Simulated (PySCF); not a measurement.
Gas-phase reaction: 6 SOF₂ + O₃ = 3 SO₃ + 3 SF₄

Energies from PySCF, thermal terms from the rigid-rotor harmonic-oscillator model, ideal gas at 1 bar. 'Table' is the NASA 1993 thermochemical table (part measured, part estimated). After a fit of one offset per element over all species, the range-separated, M06-2X, PBE0/def2-QZVP and CCSD(T)/def2-TZVPP enthalpies, where run, lie to one side of the table for SOF₂ (-46 kJ/mol), O₃ (+19 kJ/mol): a fault of the table's entry, another state or a shared error of the levels is possible; this was not checked at source. † marks an energy on the PBE0/def2-TZVP geometry and frequencies. CCSD(T) freezes the core. All species are closed-shell singlets. For this reaction the table lies outside the span of B3LYP, CCSD(T), M06-2X, MP2, PBE0, r2SCAN, ωB97M-V, ωB97X-V in their largest bases here; which side is off was not settled. CCSD(T) isn't extrapolated to the basis-set limit. Strong static correlation: O₃. The table's entry may be an old estimate for SOF₂, SF₄ (not checked at source). Warning, large T1 diagnostic: O₃ (CCSD(T)/def2-TZVPP†).

CCSD(T)/def2-TZVPP† gives ΔH°(298 K) = -103.5 kJ.

Question: What does ωB97X-V/def2-TZVP† give, and where does the table lie?

Answer: ωB97X-V/def2-TZVP†: -120.3 kJ. Table: -355.0 kJ.
